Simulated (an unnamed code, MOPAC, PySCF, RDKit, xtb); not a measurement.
Noncovalent pair: FH2Sb (SMILES [F][SbH2]) (first 4 atoms) with FH2Sb (SMILES [F][SbH2]); geometry from B3LYP-D3(BJ)/def2-TZVP, rigid monomers moved along the line of their centres of mass till F1···Sb6 is 2.63 Å.
(charge 0, multiplicity 1):
```xyz
8

F      1.00387    -0.02922     0.91281
Sb    -0.70697    -0.00928    -0.04773
H     -1.14835    -1.59500     0.44087
H      0.03981    -0.65678    -1.46812
F     -1.07484     0.14053     2.55265
Sb     0.60149    -0.22407     3.50500
H      0.72151    -1.84135     2.94100
H     -0.26568    -0.77592     4.89711
```

```csv
level,interaction energy (kJ/mol),cost
UFF,101.3,-
GFN-FF,4.1,-
AM1,31.2,-
PM3,-15.8,-
PM6,-11.2,-
PM7,16.4,-
GFN1-xTB,-57.1,-
GFN2-xTB,-45.6,-
HF/STO-3G (no counterpoise),-12.3,-
HF/3-21G (no counterpoise),-66.4,-
HF/def2-SVPD,-8.3,-
HF/def2-TZVPPD,-6.7,-
PBE/def2-TZVPPD,-11.9,×1
PBE-D3(BJ)/def2-TZVPPD,-20.7,×1
PBE-D4/def2-TZVPPD,-22.5,×1
r2SCAN/def2-TZVPPD,-25.0,×2
r2SCAN-D3(BJ)/def2-TZVPPD,-27.7,×2
r2SCAN-D4/def2-TZVPPD,-27.5,×2
B3LYP/3-21G (no counterpoise),-77.0,-
B3LYP/LANL2DZ (no counterpoise),-36.2,-
B3LYP/def2-TZVPPD,-8.3,×1
B3LYP-D3(BJ)/def2-TZVPPD,-26.1,×1
B3LYP-D4/def2-TZVPPD,-25.7,×1
PBE0/def2-TZVPPD,-17.4,×1
PBE0-D3(BJ)/def2-TZVPPD,-26.2,×1
PBE0-D4/def2-TZVPPD,-26.7,×1
wB97X-V/def2-TZVPPD,-28.0,×4
wB97M-V/def2-TZVPPD,-31.1,×4
MP2/def2-SVPD,-16.0,-
MP2/def2-TZVPPD,-19.3,×2
"MP2/CBS(def2-SVPD, def2-TZVPPD)",-21.3,-
SCS-MP2/def2-SVPD,-11.3,-
SCS-MP2/def2-TZVPPD,-13.8,-
CCSD/def2-SVPD,-13.5,-
CCSD(T)/def2-SVPD,-15.1,×6
"MP2/CBS(def2-SVPD, def2-TZVPPD) + ΔCCSD(T)/def2-SVPD",-20.3,×8
```

The rows run from -77.0 (B3LYP/3-21G (no counterpoise)) to 101.3 kJ/mol (UFF). In def2-SVPD the value moves HF -8.3, MP2 -16.0, CCSD -13.5, CCSD(T) -15.1, a shift of -6.8 from HF to CCSD(T). From def2-SVPD to def2-TZVPPD MP2 changes by -3.2. The dispersion term adds -8.8 in PBE-D3(BJ), -10.6 in PBE-D4, -2.8 in r2SCAN-D3(BJ). The 6 functionals in def2-TZVPPD without D3 or D4 span 22.8, from wB97M-V to B3LYP.

Monomers are frozen at their geometry in the pair; levels with a basis set take the counterpoise correction. Rows marked so take none. RDKit's UFF carries no charges.

Cores are frozen in the correlated methods. Filled d and f shells under p-block atoms count as core. CBS: X⁻³ extrapolation of the correlation energy, Hartree–Fock from the larger set. Rows in 3-21G, LANL2DZ, STO-3G carry no dispersion term and start afresh at each structure; the Pople sets are all-electron and without relativity. LANL2DZ brings its own core potentials from Na on. The state reached by AM1, PM3, PM6, PM7 isn't checked; PM7 holds dispersion and hydrogen-bond terms.

The values were computed with the unnamed code with Gaussian orbitals; MOPAC for AM1, PM3, PM6, PM7 (differences of heats of formation); PySCF for 3-21G rows, LANL2DZ rows, STO-3G rows, the dispersion terms; RDKit for the force fields; xtb for the GFN methods. Values without a source in brackets are computed. In def2 rows elements past Kr take small-core potentials, without spin–orbit coupling.

Costs are rough ratios of core time to PBE/def2-TZVPPD (about 10 s over the structures, on one shared machine); a dash marks a level with no comparable run of its own.
